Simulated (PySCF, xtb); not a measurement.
Ligand exchange on a metal centre used in film growth or etching (W F-CH3). All species are isolated molecules in the gas phase. One relaxed conformer stands for each flexible species; it need not be the lowest.

Quantity: redistribution energy (mixed species minus the weighted end members), in kJ/mol.

Level 1: B3LYP/6-311+G** (LANL2DZ on W) // r2SCAN-D4/def2-SVP (PySCF)
Level 2: BP86/6-31G* (LANL2DZ on W) // r2SCAN-D4/def2-SVP (PySCF)
Level 3: PBE/6-31G* (LANL2DZ on W) // r2SCAN-D4/def2-SVP (PySCF)
Level 4: GFN2-xTB (xtb)

```json
[
 {"species": "5 of 6 F replaced by CH3: [W(F)(CH3)5]", "level 1": "-39.08", "level 2": "-23.24", "level 3": "-23.69", "level 4": "-57.8"},
 {"species": "3 of 6 F replaced by CH3: [W(F)3(CH3)3]", "level 1": "-61.2", "level 2": "-25.09", "level 3": "-25.97", "level 4": "-90.6"},
 {"species": "1 of 6 F replaced by CH3: [W(F)5(CH3)]", "level 1": "-16.38", "level 2": "19.57", "level 3": "17.62", "level 4": "-76.5"},
 {"species": "2 of 6 F replaced by CH3: [W(F)4(CH3)2]", "level 1": "-63.1", "level 2": "-20.71", "level 3": "-21.44", "level 4": "-129.4"},
 {"species": "4 of 6 F replaced by CH3: [W(F)2(CH3)4]", "level 1": "-56.2", "level 2": "-25.70", "level 3": "-26.65", "level 4": "-113.2"}
]
```
